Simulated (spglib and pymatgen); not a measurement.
**Gd2TiZnO6 in P2₁/c**

Space group P2₁/c (No. 14); a = 5.3990 Å, b = 5.7300 Å, c = 9.3893 Å, α = 90.00°, β = 124.53°, γ = 90.00°

| atom | site | symmetry | x | y | z |
|---|---|---|---|---|---|
| Gd | 4e | 1 | 0.2296 | 0.9310 | 0.2476 |
| Ti | 2b | -1 | 0.5000 | 0.5000 | 0.5000 |
| Zn | 2c | -1 | 0.0000 | 0.0000 | 0.5000 |
| O | 4e | 1 | 0.8506 | 0.1834 | 0.0536 |
| O | 4e | 1 | 0.2580 | 0.2077 | 0.4385 |
| O | 4e | 1 | 0.6293 | 0.0414 | 0.2421 |

Q: Decompose the zone-centre vibrations into irreducible representations and say which are IR or Raman active.

A: Point group 2/m, 20 atoms in the primitive cell, 60 modes. Γ = 12Ag + 12Bg + 18Au + 18Bu. Acoustic: Au + 2Bu. IR active: 17Au + 16Bu. Raman active: 12Ag + 12Bg. Silent: none. (Labels as in phonopy's character tables, standard setting.)

Coordinates from mp-1105276 of the Materials Project (computed, not measured). Analysis: spglib and pymatgen, 0.01 Å.
